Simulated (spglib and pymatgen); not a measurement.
```cif
data_Br24Cs8W4
_chemical_formula_sum 'Cs8 W4 Br24'
_space_group_name_H-M_alt 'Fm-3m'
_space_group_IT_number 225
_space_group_name_Hall '-F 4 2 3'
_cell_length_a 10.85032
_cell_length_b 10.85032
_cell_length_c 10.85032
_cell_angle_alpha 90.000
_cell_angle_beta 90.000
_cell_angle_gamma 90.000
loop_
_atom_site_label
_atom_site_type_symbol
_atom_site_symmetry_multiplicity
_atom_site_Wyckoff_symbol
_atom_site_fract_x
_atom_site_fract_y
_atom_site_fract_z
_atom_site_occupancy
Cs1 Cs 8 c 0.25000 0.25000 0.25000 1
W1 W 4 a 0.00000 0.00000 0.00000 1
Br1 Br 24 e 0.00000 0.00000 0.23478 1
```

**Question.** Compute the powder pattern for Cu Kα1 radiation (λ = 1.54056 Å).

**Answer.** Simulated powder pattern, Cu Kα1, λ = 1.54056 Å (kinematic, ideal powder, no thermal factors, no anomalous dispersion; the 30 strongest lines at most, above 1 %, up to 2θ = 90°):

```
2θ (°)  d (Å)  I/Imax (%)          hkl
------  -----  ----------  -----------
14.13   6.264          62        (111)
16.33   5.425         5.2        (200)
23.17   3.836          46        (220)
27.24   3.271          21        (311)
28.47   3.132          73        (222)
32.99   2.713         100        (400)
36.05   2.489         4.2        (331)
37.02   2.426         2.2        (420)
40.70   2.215          20        (422)
43.29   2.088          19  (511)+(333)
47.36   1.918          70        (440)
49.67   1.834          16        (531)
50.42   1.808         1.2  (442)+(600)
53.36   1.716          12        (620)
55.49   1.655         3.1        (533)
56.19   1.636          28        (622)
58.92   1.566          24        (444)
60.93   1.519          11  (551)+(711)
64.18   1.450          12        (642)
66.09   1.413         5.8  (553)+(731)
69.21   1.356          11        (800)
74.08   1.279         5.3  (822)+(660)
75.88   1.253         5.1  (751)+(555)
76.47   1.245          10        (662)
78.84   1.213          29        (840)
80.60   1.191         5.3  (911)+(753)
83.51   1.157         3.6        (664)
85.25   1.137         5.1        (931)
88.15   1.107          22        (844)
89.88   1.090         3.1  (755)+(933)
```

Coordinates from mp-541753 of the Materials Project (computed, not measured). By spglib and pymatgen, symprec 0.01 Å.
